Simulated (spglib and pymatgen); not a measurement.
An unreduced description of a crystal follows.

```
Ba3MgIr2O9
1.0
   -2.91943     5.05660     0.00000
    0.00000     0.00000    14.46709
    5.83886     0.00000    14.46709
Ba Ir Mg O
6 4 2 18
Direct
  0.53504   0.63316   0.08364
  0.86837   0.13881   0.75031
  0.53504   0.30548   0.08364
  0.20171   0.63598   0.41698
  0.20171   0.13598   0.41698
  0.86837   0.46649   0.75031
  0.86837   0.70827   0.75031
  0.53504   0.87494   0.08364
  0.53504   0.06370   0.08364
  0.86837   0.89703   0.75031
  0.20171   0.38598   0.41698
  0.20171   0.88598   0.41698
  0.68592   0.66755   0.38541
  0.85998   0.63874   0.24611
  0.54344   0.13323   0.58784
  0.03084   0.13323   0.58784
  0.37257   0.97496   0.24611
  0.23328   0.12020   0.93276
  0.03084   0.30960   0.07525
  0.37257   0.12614   0.75871
  0.71749   0.10441   0.44855
  0.85998   0.97496   0.24611
  0.03084   0.64582   0.07525
  0.17014   0.65177   0.90119
  0.54344   0.79701   0.58784
  0.68592   0.12020   0.93276
  0.71749   0.65177   0.90119
  0.37257   0.46236   0.75871
  0.03084   0.79701   0.58784
  0.37257   0.63874   0.24611
```

Question: What is the symmetry of this crystal? Give space group, standard cell and sites.

Answer: Hexagonal, point group 6/mmm, Pearson symbol hP30; the primitive cell holds 30 atoms. Sites, in one of the equivalent choices of origin:

Space group P6₃/mmc (No. 194); a = b = 5.839 Å, c = 14.467 Å, α = β = 90.00°, γ = 120.00°

| atom | site | symmetry | x | y | z |
|---|---|---|---|---|---|
| Ba | 4f | 3m. | 0.6667 | 0.3333 | 0.0862 |
| Ba | 2b | -6m2 | 0.0000 | 0.0000 | 0.2500 |
| Mg | 2a | -3m. | 0.0000 | 0.0000 | 0.0000 |
| Ir | 4f | 3m. | 0.3333 | 0.6667 | 0.1556 |
| O | 12k | .m. | 0.1709 | 0.3417 | 0.0819 |
| O | 6h | mm2 | 0.0316 | 0.5158 | 0.2500 |

The structure is the DFT-relaxed one (GGA, GGA+U or r2SCAN) of Materials Project entry mp-554909. Analysis: spglib and pymatgen, 0.01 Å.
